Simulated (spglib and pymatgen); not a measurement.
Space group P-31c (No. 163); a = 5.234 Å, b = 5.234 Å, c = 10.237 Å, α = 90.00°, β = 90.00°, γ = 120.00°

```
atom  site  symmetry       x       y       z
----  ----  --------  ------  ------  ------
Nd      2b      -3..  0.0000  0.0000  0.0000
Cr      2c       3.2  0.3333  0.6667  0.2500
Te      2d       3.2  0.6667  0.3333  0.2500
O      12i         1  0.3724  0.0103  0.3569
```

Task: Treat the ions as point charges Nd +3, Cr +3, Te +6, O -2: what are the Madelung potentials and the lattice sum per formula unit?

Result: Ewald energy -423.46 eV per NdCrTeO6 (-40858 kJ/mol). Potentials: Nd (2b) -30.53 V, Cr (2c) -34.07 V, Te (2d) -58.40 V, O (12i) 25.23 V (zero of potential: the cell average). This is the point-charge term alone, without repulsion, polarisation or covalency.

Structure: Materials Project mp-1189585, relaxed with DFT. Analysis: spglib and pymatgen, 0.01 Å.
